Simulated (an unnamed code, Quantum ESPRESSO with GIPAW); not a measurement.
# 25Mg NMR parameters across crystals

All values are calculated: GIPAW with PBEsol, plane-wave PAW files from pslibrary 1.0.0 recipes, without spin-orbit coupling and without the macroscopic shape term, which differs by a few ppm between crystals (Quantum ESPRESSO with GIPAW, a patched development version); field gradients by the unnamed code, PAW set soft_2.

Some cells are computed entries of the Materials Project and may be hypothetical forms.

One Mg site from each crystal (a cation's neighbours lie within 1.2 to 1.3 times its shortest bond, with room for larger anions, an anion's are the cations that count it, and covalent partners count by their radii):

```csv
crystal,space group,surroundings,neighbours,mean bond (Å),σ_iso (ppm),span (ppm),|C_Q| (MHz)
MgF2,Imma,MgF5,5,1.960,559.9,34.4,4.45
KMgH3,Pm-3m,MgH6,6,2.012,558.9,0.0,0.00
MgF2,P4_2/mnm,MgF6,6,1.992,558.1,14.3,-
Mg3H4O5,P-3m1,MgO6,6,2.081,537.7,14.5,1.78
MgO,P6_3/mmc,MgO5,5,2.043,510.2,35.3,0.72
MgO,Pm-3n,MgO4,4,1.994,505.4,37.8,10.65
MgO,P6_3mc,MgO4,4,1.980,498.8,19.6,3.15
```

Ranges by kind of site: O4: 498.8 to 505.4 ppm (2 sites).

**Question.** Estimate the values for two more sites:

```csv
crystal,space group,surroundings,neighbours,mean bond (Å)
MgH12Cl2O6,C2/m,MgO6,6,2.068
MgO2,R-3m,MgO6,6,2.081
```

Calculated:

```csv
crystal,space group,surroundings,neighbours,mean bond (Å),σ_iso (ppm),span (ppm),|C_Q| (MHz)
MgH12Cl2O6,C2/m,MgO6,6,2.068,554.9,3.0,-
MgO2,R-3m,MgO6,6,2.081,546.7,60.1,4.61
```

MgH12Cl2O6 (C2/m) differs by 17.2 ppm from the one listed site of the same kind. MgO2 (R-3m) differs by 9.0 ppm from the one listed site of the same kind.

Wall times in the study that this comes from, which may hold more runs than are used here, on shared hosts:

| program | run | level | formula | atoms | k-mesh | cutoff | hardware | runs | wall time |
| --- | --- | --- | --- | --- | --- | --- | --- | --- | --- |
| unnamed code | SCF and fields at the nuclei | PBEsol | Mg3H4O5; MgF2; MgO | 4 to 12 | 7×7×2 to 7×7×6 | 420 eV | 4 threads of Arm Neoverse V1 | 3 | 0.56 to 1.5 s each |
| unnamed code | SCF and fields at the nuclei | PBEsol | MgO | 12 | 4×4×4 | 420 eV | 4 threads of AMD EPYC 9R45 (Zen 5) | 1 | 0.64 s |
| unnamed code | SCF and fields at the nuclei | PBEsol | MgO2 | 3 | 10×10×10 | 420 eV | 4 threads of Arm Neoverse N1 | 1 | 1.8 s |
| unnamed code | SCF and fields at the nuclei | PBEsol | KMgH3 | 5 | 6×6×6 | 420 eV | 2 threads of AMD EPYC 9R45 (Zen 5) | 1 | 1.3 s |
| unnamed code | SCF and fields at the nuclei | PBEsol | MgO | 4 | 6×6×4 | 420 eV | 2 threads of Arm Neoverse V2 | 1 | 0.99 s |

Each time is that of one step. Some steps read the files of earlier runs, which need not all be listed here.

[Logs are printed without paths, hosts, clocks, repeated set-up lines and the standing remarks that a program may print on its own settings, such as how far it seeks lower states.]

[Hosts, paths, dates, database ids (printed as entryN), source tags and the programs' standing remarks are cut or masked in the printed files.]

[This study's Quantum ESPRESSO runs used a patched development version (8.0dev).]
